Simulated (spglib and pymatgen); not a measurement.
# NaH$_{2}$Pd$_{3}$: one structure

Here is the system:

```
NaH2Pd3
1.0
    2.82657    -4.31030     0.00000
    2.82657     4.31030     0.00000
    0.00000     0.00000     2.81356
Na H Pd
1 2 3
Direct
  0.50000   0.50000   0.00000
  0.21563   0.78437   0.00000
  0.78437   0.21563   0.00000
  0.00000   0.00000   0.00000
  0.50000   0.00000   0.50000
  0.00000   0.50000   0.50000
```

Task: Determine the space group and list the independent atoms.

Result: Orthorhombic, point group mmm, Pearson symbol oS12; the primitive cell holds 6 atoms. Sites, in one of the equivalent choices of origin:

Space group Cmmm (No. 65); a = 5.6531 Å, b = 8.6206 Å, c = 2.8136 Å, α = 90.00°, β = 90.00°, γ = 90.00°

| atom | site | symmetry | x | y | z |
|---|---|---|---|---|---|
| Na | 2b | mmm | 0.0000 | 0.5000 | 0.0000 |
| H | 4i | m2m | 0.0000 | 0.2156 | 0.0000 |
| Pd | 2a | mmm | 0.0000 | 0.0000 | 0.0000 |
| Pd | 4f | ..2/m | 0.2500 | 0.2500 | 0.5000 |

The structure is the DFT-relaxed one (GGA, GGA+U or r2SCAN) of Materials Project entry mp-643273. Worked out with spglib and pymatgen to 0.01 Å.
